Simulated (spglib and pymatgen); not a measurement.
HoTl₃: cubic, a = 4.7112 Å, b = 4.7112 Å, c = 4.7112 Å, α = 90.00°, β = 90.00°, γ = 90.00°.

### Question
Compute d for (3 -1 0) and (2 2 -1) and their interplanar angle.

### Answer
d(3 -1 0) = 1.490 Å, d(2 2 -1) = 1.570 Å, angle between normals 65.1°; both lie in the zone [138].

### Question
Give the spacings of the planes (313) and (320) and the angle between them.

### Answer
d(313) = 1.081 Å, d(320) = 1.307 Å, angle between normals 45.6°; both lie in the zone [-2 3 1].

### Question
Compute d for (233) and (1 3 -2) and their interplanar angle.

### Answer
d(233) = 1.004 Å, d(1 3 -2) = 1.259 Å, angle between normals 73.4°; both lie in the zone [-15 7 3].

Coordinates from mp-2013 of the Materials Project (computed, not measured). By spglib and pymatgen, symprec 0.01 Å.
